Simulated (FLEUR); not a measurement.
# A short convergence ladder for NaH (Fm-3m, 2 atoms in the cell)

```yaml
crystal:
  lattice:
    - [0.00000, 2.42780, 2.42780]
    - [2.42780, 0.00000, 2.42780]
    - [2.42780, 2.42780, 0.00000]
  atoms:
    - { symbol: Na, position: [0.00000, 0.00000, 0.00000] }
    - { symbol: H, position: [0.50000, 0.50000, 0.50000] }
```

Base method: PBE, all-electron FLAPW (FLEUR), scalar-relativistic valence in FLEUR.

Base settings: Kmax = 4.5 1/bohr; GmaxXC = 22.5 1/bohr; xcFunctional = pbe; jspins = 1; l_soc = F; mode = hist; fermiSmearingEnergy = 0.00036749 Htr; mesh (inpgen div1-3) = 4 4 4; inpgen gamma flag = true; Gmax = 22.5 1/bohr.

**The width of Fermi-Dirac smearing**

The mesh stays at the base's, so the ladder's end is converged at best in this setting alone.

Only quantities that move along the ladder and can be compared are tabulated.

| fermiSmearingEnergy | free energy less the last step's (meV/atom) | gap on the mesh (eV) |
|---|---|---|
| 0.0367493 Htr | -96.88 | 3.832 |
| 0.0183747 Htr | -3.88 | 3.749 |
| 0.00734986 Htr | 0.00 | 3.740 |
| 0.00367493 Htr | 0.00 | 3.740 |
| 0.00073499 Htr | 0.00 | 3.740 |

Widest fermiSmearingEnergy that holds the free energy within 5 meV/atom of the last step, with all finer ones: 0.0183747 Htr; the step before is off by 97 meV/atom.

Widest fermiSmearingEnergy that holds the gap on the mesh within 0.01 eV of the last step, with all finer ones: 0.0183747 Htr; the step before is off by 0.092 eV.

On the base run: the starting cell has typed, rounded lattice constants, without a prior relaxation at this level. Its lattice was rescaled by up to half a per cent. Values depend on the basis (sphere radii, cutoffs, local orbitals), which need not be converged.
